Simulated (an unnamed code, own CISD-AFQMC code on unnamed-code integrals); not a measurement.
CH3N, SMILES `C=N` (excited triplet) (charge 0, multiplicity 3). This triplet is an excited state, 3.00 eV above the relaxed singlet at the level composite: frozen-core CCSD(T) with HF/cc-pVQZ and the correlation energy extrapolated as X^-3 from cc-pVTZ and cc-pVQZ, plus CCSDT(Q) minus CCSD(T) in cc-pVDZ // B3LYP-D3(BJ)/def2-TZVP (unnamed code).

Cartesian coordinates (Å):
SMILES: C=N
```xyz
5

C     -0.4211    -0.0531     0.1191
N      0.8050     0.1751    -0.4410
H     -0.9681    -0.9278    -0.2301
H     -1.0178     0.8216     0.3741
H      1.6019    -0.0158     0.1779
```
Charge 0, spin multiplicity 3.

Frozen-core correlation energies in cc-pVDZ at a geometry from B3LYP-D3(BJ)/def2-TZVP, on an HF energy of -93.97267 Ha (<S^2> = 2.01). Wave-function levels are from the unnamed code, the walk from an own CISD-AFQMC code on the unnamed code integrals (time step 0.005/Ha, trial state from CCSD amplitudes, largest double 0.03).

```tsv
level	correlation energy (mHa)
MP2	-254.6
CCSD	-287.8
CCSD(T)	-294.8
CCSDT(Q)	-296.1
```

Task: What correlation energy does phaseless AFQMC give, and where does it lie among these levels?

Result: -295.1 ± 0.3 mHa (one standard error). AFQMC minus each level: MP2 -40.5 mHa, CCSD -7.4 mHa, CCSD(T) -0.3 mHa, CCSDT(Q) +1.0 mHa.
